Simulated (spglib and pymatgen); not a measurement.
Film: Ba2ErRuO6, Fm-3m (No. 225), a = b = c = 8.4097 Å, α = β = γ = 90.00°.

Substrate: GaAs, F-43m (No. 216), a = b = c = 5.7502 Å, α = β = γ = 90.00°; face (111).

**Question.** How well do low-index faces of Ba2ErRuO6 match GaAs (111)? Give a small common cell within about 3 % in length and 1 % in angle.

**Answer.** Several could match; the one computed here: lattice matching after Zur and McGill, cells up to 250 Å², about 3 % in length and 1 % in angle, strain as put on the film; geometry alone, chemistry at the interface ignored.

| film face | film meshes | substrate meshes | area (Å²) | side 1 (Å) | side 2 (Å) | angle (°) | strain 1 (%) | strain 2 (%) |
|---|---|---|---|---|---|---|---|---|
| (001) | 6 | 15 | 214.8 | 12.20 | 18.63 | 70.9 | +2.6 | -0.9 |
| (110) | none | – | – | – | – | – | – | – |
| (111) | 4 | 9 | 128.9 | 12.20 | 12.20 | 60.0 | +2.6 | +2.6 |
| (211) | none | – | – | – | – | – | – | – |

GaAs: The structure is the DFT-relaxed one (GGA, GGA+U or r2SCAN) of Materials Project entry mp-2534.

Coordinates from mp-6621 of the Materials Project (computed, not measured). Analysis: spglib and pymatgen, 0.01 Å.
